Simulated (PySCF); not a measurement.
Gas-phase reaction: 2 SiH + 6 OH + 2 SiHF3 → 3 SiF2(OH)2 + SiH4

Computed with PySCF and rigid-rotor harmonic-oscillator thermochemistry at 1 bar. † marks an energy on the PBE0/def2-TZVP geometry and frequencies. MP2 freezes the core. Open shells (unrestricted): SiH (multiplicity 2, electronic degeneracy 4), OH (multiplicity 2, electronic degeneracy 4); the rest are closed-shell singlets. Spin-orbit splitting is ignored; it lowers the true energy and changes the entropy of SiH, OH. No R ln 2 is added for the mirror-image form of SiF2(OH)2. SiF2(OH)2: computed as isolated molecules; such fragments, hydroxides, amides, oligomers or adducts are transient or little studied in the gas. MP2 isn't extrapolated to the basis-set limit; its ΔH°(298 K) is -2918.4 kJ in def2-SVP and -3107.7 kJ in def2-TZVPP. The harmonic model lacks anharmonicity and excited electronic states, which grow with temperature; levels with a mode under 35 cm⁻¹ are left out. Internal rotation in SiF2(OH)2 is treated as a harmonic vibration of one conformer, which makes the entropy rough.

ΔH° and ΔS° at 298 K: BLYP/def2-TZVP† -2798 kJ, -877 J/K; MP2/def2-SVP† -2918 kJ, -877 J/K; PBE/def2-TZVP† -2922 kJ, -877 J/K; r2SCAN/def2-TZVP† -2934 kJ, -877 J/K; ωB97X-V/def2-TZVP† -2950 kJ, -877 J/K.

Question: With the heat capacities included, give log10 K (1 bar) at 500, 600, 800, 1800, 2000 K from BLYP/def2-TZVP†, MP2/def2-SVP†, PBE/def2-TZVP†, r2SCAN/def2-TZVP†, ωB97X-V/def2-TZVP†.

Answer: 
```tsv
T (K)	BLYP/def2-TZVP†	MP2/def2-SVP†	PBE/def2-TZVP†	r2SCAN/def2-TZVP†	ωB97X-V/def2-TZVP†
500	246.4	259.0	259.3	260.7	262.3
600	197.7	208.2	208.5	209.6	211.0
800	136.9	144.7	145.0	145.8	146.8
1800	36.3	39.8	39.9	40.3	40.7
2000	28.4	31.5	31.6	32.0	32.4
```
